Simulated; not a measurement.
# A defect in a wire: armchair graphene nanoribbon (N = 4, H edges), vacancy of one C, part 5 of 5

Wanted: the relaxed defect and the transmission past it, beside the channels of the perfect wire.

DFT PBE, plane waves, PAW; relaxation of a wire's period (the session's first sound run).

So far. Step 3 (The wire at its relaxed period): At the computed energy nearest the Fermi level there are 0 channels a spin; the gap is 2.46 eV. Step 4 (Relaxing the junction): The largest force component on a free atom ends at 0.045 eV/Å, under the limit of 0.07.  3 atoms of the wire itself, hydrogen apart, moved by over 0.45 Å, up to 1.52 Å.

**5. Transmission between the leads (continued)**

Level of this step: DFT PBE, plane waves, PAW; transmission of a junction in a wire.

Electrostatic potential energy in the ca plane at fractional y = 0.517, with atoms of C and H within 0.2 Å of it. With pseudopotentials it is smooth inside the atoms' cores, unlike the true potential.

Values in eV, 13 rows by 16 columns, each cell a mean:
```
  2   2   2   2   2   2   2   2   2   2   2   2   2   2   2   2
  2   2   2   2   2   2   2   2   2   2   2   2   2   2   2   2
  1   0   1   1   0   1   1   1   0   1   0   1  -5   0  -2  -1
 -5 -17  -8  -9 -16  -6 -19  -4 -21  -2 -17 -10 -30  -1  -9 -21
 -3 -14 -48 -49 -13  -3 -50 -38 -33  -2 -35 -34 -42 -10 -18 -40
-35 -46 -12 -12 -46 -35 -27  -6 -40 -29 -43  -4 -26 -41 -49  -6
-15 -25 -29 -29 -24 -15 -35 -20 -33 -10 -30 -26 -45 -12 -24 -25
-14 -24 -32 -32 -23 -14 -38 -23 -33 -12 -31 -21 -21 -47 -22 -11
-38 -48  -6  -7 -48 -38 -22  -1 -37 -31 -43  -2   0 -27  -4   1
 -2  -9 -10 -10  -9  -2 -17  -2 -17   0 -14  -3   1  -4   0   1
  1   1   1   1   1   1   1   1   1   2   1   1   2   2   2   2
  2   2   2   2   2   2   2   2   2   2   2   2   2   2   2   2
  2   2   2   2   2   2   2   2   2   2   2   2   2   2   2   2
```
Columns run along c (16.0 Å, from fractional 0.00 to 0.53 of the cell; values clipped at the 3rd and 97th percentile), rows up along a (12.5 Å). Atoms in or near the plane, at fractional coordinates: C at (0.00, 0.35), C at (0.05, 0.35), C at (0.05, 0.55), H at (0.06, 0.72), H at (0.06, 0.28), C at (0.07, 0.45), C at (0.07, 0.65), C at (0.12, 0.45), C at (0.12, 0.65), H at (0.13, 0.28), H at (0.13, 0.72), C at (0.14, 0.35), C at (0.14, 0.55), C at (0.19, 0.35) and more.

The transmission at the computed energy nearest the Fermi level is 0, with 0 channels a spin open in the lead. The lead's Hamiltonian steps by 34.7 meV, which the program calls too much for a lead.

**6. The wire at its relaxed period**

This step: DFT PBE, plane waves, PAW; channels and complex bands of a perfect wire; changed: scf.convergence.dr2_threshold = 1e-11, accuracy = "low".

System of this step: armchair graphene nanoribbon (N = 4, H edges). The cell holds 12 atoms: 8 C and 4 H. Cell: a = 12.543 Å, b = 7.000 Å, c = 4.324 Å, α = 90.0°, β = 90.0°, γ = 90.0°. Vacuum lies along a and b. The structure's axis is c.

The atoms of the run on the perfect lead are kept and the input is varied, to see whether the result depends on it.

The input, input.yaml:

```yaml
crystal:
  lattice:
    - [12.543, 0.0, 0.0]
    - [0.0, 7.0, 0.0]
    - [0.0, 0.0, 4.3239214654]
  atoms:
    - { symbol: C, position: [0.354757898, 0.5, 0.008257469] }
    - { symbol: C, position: [0.548978844, 0.5, 0.999325096] }
    - { symbol: C, position: [0.354757898, 0.5, 0.325075864] }
    - { symbol: C, position: [0.548978844, 0.5, 0.334008238] }
    - { symbol: H, position: [0.72172716, 0.5, 0.389700582] }
    - { symbol: H, position: [0.278237967, 0.5, 0.443632751] }
    - { symbol: C, position: [0.450986283, 0.5, 0.499325096] }
    - { symbol: C, position: [0.645207229, 0.5, 0.508257469] }
    - { symbol: C, position: [0.450986283, 0.5, 0.834008238] }
    - { symbol: C, position: [0.645207229, 0.5, 0.825075864] }
    - { symbol: H, position: [0.278237967, 0.5, 0.889700582] }
    - { symbol: H, position: [0.72172716, 0.5, 0.943632751] }
kpoints:
  mp_grid: { grid: [1, 1, 19] }
scf:
  occupations: { method: fermi_dirac, width: 0.05 }
  convergence: { dr2_threshold: 1.0e-11 }
hamiltonian:
  xc: pbe
output:
  transmission:
    e_range: [-1.5, 1.5]
    de: 0.05
    kmesh: [1, 1]
    reduced_basis: true
    leads: [[0, 0]]
basis:
  ecutwfc: "340 eV"
accuracy: low
```

Started as:

```bash
$ dft run input.yaml --threads 4 --pin off --max-ram 16384MiB --backend cpu --events-out ev --progress --plain --runs-dir out
```

Numbers of over 12 decimals in the logs are rounded to 6 here.

The log of the run:

```text
[...]
Crystal: 12 atoms, lattice volume = 379.645 Å³
Basis set: ecut = 340 eV, 5417 PW (Γ)
Bands: 30, of which v1, the nominal top of the filled ones, is band 18 counted from 1 (17 counted from 0)
Symmetry: 8 space group operations
[...]
k-points: 10 of 19
[...]
SCF iter   1: F=—  HF=-2070.469368 eV  |F-HF|=—  |Δ(HF+E_count)|=         —  Δρ=2.83e-3  dr2=4.79e-2  ethr=1.77e-3  ⟨swp⟩=6.4  Hψ=1631  notcnv=0  defer=16
[...]
SCF iter   9: F=-2070.464839 eV  HF=-2070.464839 eV  |F-HF|=1.18e-11  |Δ(HF+E_count)|=  5.46e-11  Δρ=2.02e-8  dr2=1.29e-12  ethr=1.00e-12  ⟨swp⟩=15.2  Hψ=1457  notcnv=0
SCF 1 converged in 9 iterations: F = -2070.464839 eV  dr2 = 1.29e-12
[...]
transmission: 5 of 30 steps passed
transmission: 10 of 30 steps passed
[...]
transmission: 30 of 30 steps passed
SCF converged after 9 iterations
Free energy (F): -2070.464839 eV
[...]
Internal energy: -2070.464839 eV  (E = F + TS)
E sigma→0 (E₀):  -2070.464839 eV
Fermi energy:    -1.614350 eV
[...]
--- Band table (eV; the first three rows and the last of 10) ---
  k-point 0: bands = [... 14 lower, -5.7490, -5.0872, -3.0160, -2.8574, -0.3942, -0.2799, 1.1233, 1.7326, ... 8 higher]
  k-point 1: bands = [... 14 lower, -5.7582, -5.1234, -3.1399, -2.8863, -0.2695, -0.2586, 1.1441, 1.7546, ... 8 higher]
  k-point 2: bands = [... 14 lower, -5.7964, -5.2281, -3.4510, -2.9710, -0.2353, 0.0881, 1.2066, 1.8200, ... 8 higher]
  k-point 9: bands = [... 14 lower, -6.7425, -6.4083, -4.7454, -4.5047, 0.9105, 1.1977, 2.8370, 3.1870, ... 8 higher]
--- Transmission ---
  basis      : 625 plane waves across, 5 finite elements along
  points     : 1, standing for a mesh of 1 x 1
[...]
crystal 0  : C8H4, at the sites [0, 0], period 4.3239 Å: whole cells are its period
[...]
channels       : 0.000000e0 a spin
[...]
slowest decay  : 0.1662 /Å at (0.0000, 0.0000)
```

Wall time 19 s (4 threads of Arm Neoverse V2, shared host); peak memory 0.82 GiB; 62 s of CPU time.

Residual by cycle:

cycle, log10 residual and a bar from the least value:
```
        1       -1.3 ##############################
        2       -2.1 ############################
        3       -2.8 ##########################
        4       -4.4 #####################
        5       -5.7 ##################
        6       -7.5 ############
        7       -8.7 #########
        8      -10.5 ####
        9      -11.9
```

The setting was moved on purpose (scf.convergence.dr2_threshold = 1e-11 and accuracy = "low"), yet the run converged, and its energy lies within 1 meV an atom of the base run's, at the same geometry.

Side by side:

```
                    quantity  this run  sound run  difference
energy at zero smearing (eV)   -2070.5    -2070.5     -8.9e-9
```

**7. Summary of results**

**Reading.** Summed over the computed window, 43 % of the lead's open channels pass the defect. The undoped leads have a gap, so the conductance at their level is exponentially small; the transmission in the bands is what a gate or doping would reach. Transport is coherent and elastic here: the atoms are frozen, so scattering by vibrations plays no part. With vacancy of one C several atoms of the wire itself moved far in the relaxation, so the changed stretch between the held leads may scatter as well as the defect. The free region is short: held atoms still bear up to 1.1 eV/Å after a relaxation. In 1 run the program finds the step of the lead's Hamiltonian too large, so longer leads may change the transmission. A cutoff under the files' recommended one was taken to save time; its effect on T(E) was not tested here.

[Logs are printed without paths, hosts, clocks, repeated set-up lines and the standing remarks that a program may print on its own settings, such as how far it seeks lower states.]

[Hosts, paths, dates, database ids (printed as entryN), source tags and the programs' standing remarks are cut or masked in the printed files.]
